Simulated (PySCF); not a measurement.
Gas-phase reaction: AlH2Cl + 2 N → AlCl + 2 NH

Energies from PySCF, thermal terms from the rigid-rotor harmonic-oscillator model, ideal gas at 1 bar. † marks an energy on the PBE0/def2-TZVP geometry and frequencies; other levels use their own. 6-31G* has spherical d functions here. Open shells (unrestricted): N (multiplicity 4), NH (multiplicity 3); the rest are closed-shell singlets. B3LYP is the form with VWN-RPA correlation. AlH2Cl: computed as isolated molecules; such fragments, hydroxides, amides, oligomers or adducts are transient or little studied in the gas. The harmonic model lacks anharmonicity and excited electronic states, which grow with temperature; levels with a mode under 35 cm⁻¹ are left out.

ΔH° and ΔS° at 298 K: B3LYP/6-31G* -182 kJ, 31 J/K; B3LYP/def2-TZVP† -199 kJ, 30 J/K; BLYP/def2-TZVP† -227 kJ, 30 J/K.

Problem. With the heat capacities included, give log10 K (1 bar) at 600, 800, 1000, 1400, 1600 K from B3LYP/6-31G*, B3LYP/def2-TZVP†, BLYP/def2-TZVP†.

Solution. 
```csv
T (K),B3LYP/6-31G*,B3LYP/def2-TZVP†,BLYP/def2-TZVP†
600,17.4,18.9,21.3
800,13.4,14.5,16.3
1000,10.9,11.8,13.3
1400,8.1,8.7,9.7
1600,7.1,7.7,8.6
```
